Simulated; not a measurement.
A self-consistent single point of K₂LiAlP₂ (Ibam, 12 atoms in the cell) with the unnamed code.

Method: r2SCAN, default PAW files made with PBE (plane waves; the unnamed code).

```
CELL_PARAMETERS angstrom
     -3.08128     7.45596     3.06210
      3.08128    -7.45596     3.06210
      3.08128     7.45596    -3.06210
ATOMIC_POSITIONS crystal
  K  0.82685 0.27270 0.09955
  K  0.17315 0.72730 0.90045
  K  0.67315 0.77270 0.44585
  K  0.32685 0.22730 0.55415
  Li 0.25000 0.75000 0.50000
  Li 0.75000 0.25000 0.50000
  Al 0.25000 0.25000 0.00000
  Al 0.75000 0.75000 0.00000
  P  0.91164 0.77895 0.69059
  P  0.08836 0.22105 0.30941
  P  0.58836 0.27895 0.86731
  P  0.41164 0.72105 0.13269
```

Reference input (self-consistent single point, DFT, r2SCAN, plane waves, default PAW files made with PBE): basis.ecutwfc = 36.7 Ry; kpoints.mp_grid.grid = 3 3 3; hamiltonian.xc = r2scan; hamiltonian.pseudopotentials = {kind: paw} (the program's default PAW files); scf.occupations.method = gaussian; scf.occupations.width = 0.0007 Ry. This run's input differs from it in these lines:

Input for the unnamed code:
```diff
@@ -19,3 +19,3 @@
 basis:
-  ecutwfc: 36.7 Ry
+  ecutwfc: 18.4 Ry
 kpoints:
```

Output (repeated stretches shortened):

```
SCF iter   1: F=—  HF=-10705.559279 eV  |F-HF|=—  |Δ(HF+E_count)|=         —  Δρ=6.95e-3  dr2=8.11e-2  dr2_τ=5.68e-2  ethr=1.77e-3  ⟨swp⟩=9.2  Hψ=1834  notcnv=0  defer=5
all-band conjugate gradients solve this SCF's bands
preconditioner: auto → Resta (q_TF=auto, 2.153 Å⁻¹)
SCF iter   2: F=—  HF=-10705.740917 eV  |F-HF|=—  |Δ(HF+E_count)|=   1.82e-1  Δρ=3.59e-3  dr2=2.21e-2  dr2_τ=2.06e-3  ethr=1.19e-4  ⟨swp⟩=3.9  Hψ=877  notcnv=0  defer=41
   [... lines left out ...]
SCF iter   5: F=—  HF=-10705.745646 eV  |F-HF|=—  |Δ(HF+E_count)|=   2.55e-5  Δρ=4.62e-5  dr2=9.10e-6  dr2_τ=7.74e-7  ethr=1.75e-7  ⟨swp⟩=3.0  Hψ=587  notcnv=0  defer=41
SCF iter   6: F=—  HF=-10705.745541 eV  |F-HF|=—  |Δ(HF+E_count)|=   1.05e-4  Δρ=1.21e-5  dr2=5.61e-7  dr2_τ=2.58e-8  ethr=1.34e-8  ⟨swp⟩=3.0  Hψ=579  notcnv=0  defer=41
SCF iter   7: F=-10705.745542 eV  HF=-10705.745542 eV  |F-HF|=7.24e-10  |Δ(HF+E_count)|=   4.23e-7  Δρ=2.62e-6  dr2=2.98e-8  dr2_τ=1.22e-9  ethr=1.47e-10  ⟨swp⟩=13.5  Hψ=1910  notcnv=0
SCF 1 converged in 7 iterations: F = -10705.745542 eV  dr2 = 2.98e-8
Free energy (F): -10705.745542 eV
Internal energy: -10705.745542 eV  (E = F + TS)
E sigma→0 (E₀):  -10705.745542 eV
Fermi energy:    5.849329 eV
--- Forces (eV/Å), atoms counted from 1 ---
  atom   1  K      0.00366119    -0.00060553    -0.00000000
  atom   2  K     -0.00366119     0.00060553     0.00000000
  atom   3  K      0.00366119     0.00060553     0.00000000
  atom   4  K     -0.00366119    -0.00060553     0.00000000
  atom   5  Li    -0.00000000     0.00000000    -0.00000000
  atom   6  Li     0.00000000     0.00000000     0.00000000
  atom   7  Al    -0.00000000     0.00000000    -0.00000000
  atom   8  Al     0.00000000     0.00000000     0.00000000
  atom   9  P      0.08235713     0.10034119    -0.00000000
   [... lines left out ...]
  atom  12  P     -0.08235713     0.10034119     0.00000000
--- Stress (GPa, compression-positive) ---
       -0.600710       0.000000      -0.000000
        0.000000      -0.793358      -0.000000
       -0.000000      -0.000000      -0.727548
  P = ⅓ Tr σ = -0.7072 GPa (-7.072 kbar)
  The stress holds the Pulay correction. Without it, at fixed plane waves, as pw.x and ABINIT print it: P = -5.0156 GPa
```

The run converged in 7 iterations. Against the reference run the free energy rises by 118 meV/atom, the pressure moves little (-0.74 to -0.71 GPa), the largest force moves little (0.126 to 0.130 eV/Å) and the gap on the mesh goes from 2.325 to 2.347 eV.

The starting cell comes from a database of computed structures (which also holds hypothetical and non-ambient phases and stackings), without a prior relaxation at this level. The unnamed code's pressure includes its estimate of the finite-basis (Pulay) stress. Without the estimate this run gives -5.02 GPa. The cutoff lies below the one recommended for these files.
